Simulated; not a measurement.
Molecule: BeF, charge 1, multiplicity 1. 
Structure (B3LYP-D3(BJ)/def2-TZVP minimum search):
SMILES: [Be+][F]
```xyz
2

Be     0.0000     0.0000    -0.9158
F      0.0000     0.0000     0.4070
```
Charge +1, spin multiplicity 1.

Property: vertical electron affinity (to the doublet state of charge +0; a negative value means that the extra electron is unbound and the number depends on the basis; each state is the SCF solution reached for its spin), in eV. Valence correlation only, unless marked. UHF or UKS for open shells. No spin-orbit coupling. No relativistic terms. Basis-set limits of correlation are two-point, X^-3; Hartree-Fock from the larger set.

```json
[
 {"level": "SVWN5/def2-TZVPD", "program": "unnamed code", "vertical electron affinity (eV)": "9.03"},
 {"level": "PBE/def2-TZVPD", "program": "unnamed code", "vertical electron affinity (eV)": "9.11"}
]
```

Q: Estimate the value at CCSD(T)/CBS(def2-TZVPPD,def2-QZVPPD) as computed with an electronic-structure code.

A: 8.95 eV
